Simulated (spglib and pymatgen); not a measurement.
```yaml
crystal:
  lattice:
    - [7.09332, 0.00000, 0.00000]
    - [0.00000, 6.71182, 0.00000]
    - [-0.58536, 0.00000, 12.96603]
  atoms:
    - { symbol: Al, position: [0.43750, 0.92610, 0.45810] }
    - { symbol: Al, position: [0.43750, 0.07390, 0.95810] }
    - { symbol: Al, position: [0.85210, 0.43460, 0.75900] }
    - { symbol: Al, position: [0.85210, 0.56540, 0.25900] }
    - { symbol: Cd, position: [0.99760, 0.74230, 0.49820] }
    - { symbol: Cd, position: [0.99760, 0.25770, 0.99820] }
    - { symbol: Cl, position: [0.46580, 0.92330, 0.81900] }
    - { symbol: Cl, position: [0.46580, 0.07670, 0.31900] }
    - { symbol: Cl, position: [0.34260, 0.62070, 0.43960] }
    - { symbol: Cl, position: [0.34260, 0.37930, 0.93960] }
    - { symbol: Cl, position: [0.69590, 0.93270, 0.55580] }
    - { symbol: Cl, position: [0.69590, 0.06730, 0.05580] }
    - { symbol: Cl, position: [0.84120, 0.42660, 0.41100] }
    - { symbol: Cl, position: [0.84120, 0.57340, 0.91100] }
    - { symbol: Cl, position: [0.21380, 0.05500, 0.54700] }
    - { symbol: Cl, position: [0.21380, 0.94500, 0.04700] }
    - { symbol: Cl, position: [0.94850, 0.13650, 0.79940] }
    - { symbol: Cl, position: [0.94850, 0.86350, 0.29940] }
    - { symbol: Cl, position: [0.59670, 0.43820, 0.67320] }
    - { symbol: Cl, position: [0.59670, 0.56180, 0.17320] }
    - { symbol: Cl, position: [0.07690, 0.58390, 0.68060] }
    - { symbol: Cl, position: [0.07690, 0.41610, 0.18060] }
```

**Question.** Write the same structure as an XYZ file.

**Answer.** 
```xyz
22
Lattice="7.0933 0.0000 0.0000 0.0000 6.7118 0.0000 -0.5854 0.0000 12.9660" Properties=species:S:1:pos:R:3 pbc="T T T"
Al     2.8352     6.2158     5.9397
Al     2.5425     0.4960    12.4228
Al     5.5999     2.9170     9.8412
Al     5.8926     3.7949     3.3582
Cd     6.7847     4.9822     6.4597
Cd     6.4920     1.7296    12.9427
Cl     2.8247     6.1970    10.6192
Cl     3.1173     0.5148     4.1362
Cl     2.1728     4.1660     5.6999
Cl     1.8802     2.5458    12.1829
Cl     4.6109     6.2601     7.2065
Cl     4.9036     0.4517     0.7235
Cl     5.7263     2.8633     5.3290
Cl     5.4336     3.8486    11.8121
Cl     1.1964     0.3692     7.0924
Cl     1.4890     6.3427     0.6094
Cl     6.2601     0.9162    10.3650
Cl     6.5528     5.7957     3.8820
Cl     3.8385     2.9411     8.7287
Cl     4.1312     3.7707     2.2457
Cl     0.1471     3.9190     8.8247
Cl     0.4398     2.7928     2.3417
```

Coordinates from mp-28361 of the Materials Project (computed, not measured). By spglib and pymatgen, symprec 0.01 Å.
